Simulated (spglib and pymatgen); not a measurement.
```
NiAgSe2
1.0
    1.82065     1.05115     6.92032
   -1.82065     1.05115     6.92032
    0.00000    -2.10231     6.92032
Ni Ag Se
1 1 2
Direct
  0.99714   0.99714   0.99714
  0.14892   0.14892   0.14892
  0.27232   0.27232   0.27232
  0.72561   0.72561   0.72561
```

Q: Give the reciprocal lattice vectors (with 2π) and the volume of the Brillouin zone.

A: rows in 1/Å:
```
 1.7255   0.9962   0.3026
-1.7255   0.9962   0.3026
 0.0000  -1.9925   0.3026
```

Zone volume 3.122 Å⁻³.

Q: How many irreducible k-points remain of a Γ-centred 7×7×7 mesh, with time reversal?

A: 44 of 343.

The structure is the DFT-relaxed one (GGA, GGA+U or r2SCAN) of Materials Project entry mp-1018020. Worked out with spglib and pymatgen to 0.01 Å.
